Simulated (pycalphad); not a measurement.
Computed with pycalphad from the COST 507 light-alloy database (1999), at 1 atm. The database dates from 1999; later assessments differ in places, in temperatures and in the compounds included. Kinetics are ignored, which matters at the lower temperatures.

Problem. How does the equilibrium phase assembly of Al-4.96Mg-9.73Cu (at.%) change on cooling from 1100 K to 360 K?

Solution. 
| T (K) | phases above | phases below |
|---|---|---|
| 852.3 | liquid | fcc + liquid |
| 789.8 | fcc + liquid | ALCU_THETA + fcc + liquid |
| 776.0 | ALCU_THETA + fcc + liquid | ALCU_THETA + fcc + SPHASE |
Changes were sought between steps of 20 K, so a narrower field can be missed.

Database names, with the compositions (at.%) that they take in these runs: ALCU_THETA: Al 67 Cu 32; SPHASE: Al 50 Mg 25 Cu 25.
